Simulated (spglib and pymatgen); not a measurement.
Film: MoPO5, P4/n, origin choice 1 (No. 85), a = b = 6.2061 Å, c = 4.2142 Å, α = β = γ = 90.00°.

Substrate: GaAs, F-43m (No. 216), a = b = c = 5.7502 Å, α = β = γ = 90.00°; face (111).

Q: How well do low-index faces of MoPO5 match GaAs (111)? Give a small common cell within about 3 % in length and 1 % in angle.

A: This is not unique; one that fits is lattice matching after Zur and McGill, cells up to 250 Å², about 3 % in length and 1 % in angle, strain as put on the film; geometry alone, chemistry at the interface ignored.

| film face | film meshes | substrate meshes | area (Å²) | side 1 (Å) | side 2 (Å) | angle (°) | strain 1 (%) | strain 2 (%) |
|---|---|---|---|---|---|---|---|---|
| (001) | none | – | – | – | – | – | – | – |
| (100) | 6 | 11 | 157.5 | 10.76 | 14.66 | 87.0 | +2.8 | -2.3 |
| (110) | none | – | – | – | – | – | – | – |
| (101) | none | – | – | – | – | – | – | – |

GaAs: Coordinates from mp-2534 of the Materials Project (computed, not measured).

Coordinates from mp-504818 of the Materials Project (computed, not measured). Analysis: spglib and pymatgen, 0.01 Å.
